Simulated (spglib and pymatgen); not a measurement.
Simulated powder pattern, Co Kα, λ = 1.79026 Å (kinematic, ideal powder, no thermal factors, no anomalous dispersion; the 14 strongest lines at most, above 1 %, up to 2θ = 90°):

| 2θ (°) | I/Imax (%) |
|---|---|
| 18.51 | 18 |
| 24.82 | 12 |
| 26.44 | 28 |
| 27.70 | 10 |
| 37.11 | 62 |
| 37.53 | 19 |
| 38.67 | 100 |
| 40.22 | 31 |
| 44.71 | 13 |
| 47.63 | 26 |
| 58.64 | 18 |
| 64.06 | 17 |
| 73.08 | 14 |
| 82.62 | 12 |

Question: To which candidate does the pattern belong?
A. Yb(MgBi)2, P-3m1 (No. 164), a = b = 4.7895 Å, c = 7.7002 Å, α = β = 90.00°, γ = 120.00°
B. Yb2MgSe4, Fd-3m, origin choice 1 (No. 227), a = b = c = 11.7551 Å, α = β = γ = 90.00°
C. YbMgGe, Pnma (No. 62), a = 7.4778 Å, b = 4.4335 Å, c = 8.3307 Å, α = β = γ = 90.00°
D. Yb(AlGe)2, P-3m1 (No. 164), a = b = 4.1861 Å, c = 7.0710 Å, α = β = 90.00°, γ = 120.00°

Answer: C, YbMgGe, Pnma (No. 62), a = 7.4778 Å, b = 4.4335 Å, c = 8.3307 Å, α = β = γ = 90.00°

Other candidates: Yb(MgBi)2, DFT-relaxed, Materials Project mp-1068042; Yb2MgSe4, DFT-relaxed, Materials Project mp-15804; Yb(AlGe)2, DFT-relaxed, Materials Project mp-4041.

The structure is the DFT-relaxed one (GGA, GGA+U or r2SCAN) of Materials Project entry mp-542172. Worked out with spglib and pymatgen to 0.01 Å.
